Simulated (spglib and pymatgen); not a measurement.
## NdSi2Rh3: a form to analyse

This cell was written in a non-standard basis with a shifted origin.

```
NdSi2Rh3
1.0
   -8.31535     4.80087     0.00000
    2.77178     4.80087    -3.60457
   -8.31535     4.80087    -3.60457
Nd Rh Si
2 6 4
Direct
  0.17404   0.84817   0.38328
  0.17404   0.34817   0.88328
  0.17404   0.59817   0.13328
  0.17404   0.09817   0.63328
  0.67404   0.09817   0.63328
  0.17404   0.84817   0.88328
  0.17404   0.34817   0.38328
  0.67404   0.59817   0.13328
  0.84071   0.34817   0.88328
  0.50738   0.84817   0.38328
  0.50738   0.34817   0.88328
  0.84071   0.84817   0.38328
```

Task: Reduce this cell to its standard setting and name the space group.

Result: Hexagonal, point group 6/mmm, Pearson symbol hP6; the primitive cell holds 6 atoms. Sites, in one of the equivalent choices of origin:

Space group P6/mmm (No. 191); a = b = 5.544 Å, c = 3.605 Å, α = β = 90.00°, γ = 120.00°

| atom | site | symmetry | x | y | z |
|---|---|---|---|---|---|
| Nd | 1a | 6/mmm | 0.0000 | 0.0000 | 0.0000 |
| Si | 2c | -6m2 | 0.3333 | 0.6667 | 0.0000 |
| Rh | 3g | mmm | 0.5000 | 0.5000 | 0.5000 |

The structure is the DFT-relaxed one (GGA, GGA+U or r2SCAN) of Materials Project entry mp-29742. (spglib and pymatgen; tolerance 0.01 Å.)
